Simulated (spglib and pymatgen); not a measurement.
YbCdCu$_{4}$ structure problem

A powder of YbCdCu4 is cubic.

Simulated powder pattern, Cu Kα, λ = 1.54184 Å (kinematic, ideal powder, no thermal factors, no anomalous dispersion; the 18 strongest lines at most, above 1 %, up to 2θ = 90°):

```csv
2θ (°),I/Imax (%)
21.50,8.5
24.88,2.8
35.47,56
41.86,100
43.82,19
56.00,2.6
57.59,1.3
63.70,20
68.07,30
75.08,22
79.17,2.1
85.88,8.9
89.87,11
```

Question: Index the lines and give the lattice centring and cell parameters.

Answer: With 1/d² = (h² + k² + l²)/a², the values of sin²θ stand in the ratios 3 : 4 : 8 : 11 : 12 : 19 : 20 : 24 : 27 : 32 : 35 : 40 : 43. Centring F, a = 7.157 Å, b = 7.157 Å, c = 7.157 Å, α = 90.00°, β = 90.00°, γ = 90.00°. Lines: 21.50° (111), 24.88° (200), 35.47° (220), 41.86° (311), 43.82° (222), 56.00° (331), 57.59° (420), 63.70° (422), 68.07° (511)+(333), 75.08° (440), 79.17° (531), 85.88° (620), 89.87° (533). The structure behind the pattern has space group F-43m (No. 216); the lines alone need not fix it.

The structure is the DFT-relaxed one (GGA, GGA+U or r2SCAN) of Materials Project entry mp-12009. By spglib and pymatgen, symprec 0.01 Å.
